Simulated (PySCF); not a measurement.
Gas-phase reaction: 2 AlClF2 + 4 F ⇌ Al2F6 + 2 ClF

Energies from PySCF, thermal terms from the rigid-rotor harmonic-oscillator model, ideal gas at 1 bar. Table values come from the NASA 1993 polynomials. After a fit of one offset per element over all species, the range-separated, M06-2X, PBE0/def2-QZVP and CCSD(T)/def2-TZVPP enthalpies, where run, lie to one side of the table for Al2F6 (+36 kJ/mol): a fault of the table's entry, another state or a shared error of the levels is possible; this was not checked at source. † marks an energy on the PBE0/def2-TZVP geometry and frequencies. Open shells (unrestricted): F (multiplicity 2); the rest are closed-shell singlets. Spin-orbit splitting is ignored; it lowers the true energy and changes the entropy of F. The table's entry may be an old estimate for AlClF2, Al2F6, ClF (not checked at source).

M06-2X/def2-TZVP† gives ΔH°(298 K) = -1039.5 kJ.

Problem. What does LDA/def2-TZVP† give, and where does the table lie?

Solution. LDA/def2-TZVP†: -1386.5 kJ. Table: -1053.5 kJ.
